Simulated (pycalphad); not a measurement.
**Phase fractions of Nb-28.65Ti (wt.%)**

Computed with pycalphad from the COST 507 light-alloy database (1999), at 1 atm. The database dates from 1999; later assessments differ in places, in temperatures and in the compounds included. Amounts are mole fractions of atoms. Kinetics are ignored, which matters at the lower temperatures.

```tsv
T (K)	LIQUID	BCC_A2	HCP_A3
2400	1.000	-	-
2250	-	1.000	-
825	-	?	?
675	-	?	?
525	-	0.569	0.431
```

Some entries are withheld; supply them.


- 825, BCC_A2: 0.915
- 825, HCP_A3: 0.085
- 675, BCC_A2: 0.594
- 675, HCP_A3: 0.406

BCC_A2 is bcc; HCP_A3 is hcp.
